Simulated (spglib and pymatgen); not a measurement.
Space group P4/mbm (No. 127); a = b = 7.9093 Å, c = 5.8324 Å, α = β = γ = 90.00°

```csv
atom,site,symmetry,x,y,z
Rb,4h,m.2m,0.3105,0.1895,0.5000
Rb,2a,4/m..,0.0000,0.0000,0.0000
Ni,2d,m.mm,0.0000,0.5000,0.0000
F,8k,..m,0.1117,0.3883,0.2181
F,2b,4/m..,0.5000,0.5000,0.5000
F,4g,m.2m,0.3406,0.1594,0.0000
```

Problem. Describe the stacking of atomic layers parallel to (100) and the surface mesh of an ideal cut.

Solution. Surface mesh 5.832 Å × 7.909 Å, angle 90.0°, area 46.13 Å². The stacking repeats (up to a lateral shift) every 7.909 Å. Layers (atoms within 0.1 Å grouped), per mesh:

```json
[
 {"layer": "1", "height (Å)": "0.00", "atoms": "Rb", "gap to next (Å)": "0.24"},
 {"layer": "2", "height (Å)": "0.24", "atoms": "F", "gap to next (Å)": "0.38"},
 {"layer": "3", "height (Å)": "0.62", "atoms": "F2", "gap to next (Å)": "0.88"},
 {"layer": "4", "height (Å)": "1.50", "atoms": "F Ni Rb", "gap to next (Å)": "0.88"},
 {"layer": "5", "height (Å)": "2.38", "atoms": "F2", "gap to next (Å)": "0.38"},
 {"layer": "6", "height (Å)": "2.76", "atoms": "F", "gap to next (Å)": "0.24"},
 {"layer": "7", "height (Å)": "3.00", "atoms": "Rb", "gap to next (Å)": "0.96"},
 {"layer": "8", "height (Å)": "3.95", "atoms": "Rb", "gap to next (Å)": "0.24"},
 {"layer": "9", "height (Å)": "4.19", "atoms": "F", "gap to next (Å)": "0.38"},
 {"layer": "10", "height (Å)": "4.57", "atoms": "F2", "gap to next (Å)": "0.88"},
 {"layer": "11", "height (Å)": "5.45", "atoms": "F Ni Rb", "gap to next (Å)": "0.88"},
 {"layer": "12", "height (Å)": "6.34", "atoms": "F2", "gap to next (Å)": "0.38"},
 {"layer": "13", "height (Å)": "6.71", "atoms": "F", "gap to next (Å)": "0.24"},
 {"layer": "14", "height (Å)": "6.95", "atoms": "Rb", "gap to next (Å)": "0.96"}
]
```

Coordinates from mp-17362 of the Materials Project (computed, not measured). Worked out with spglib and pymatgen to 0.01 Å.
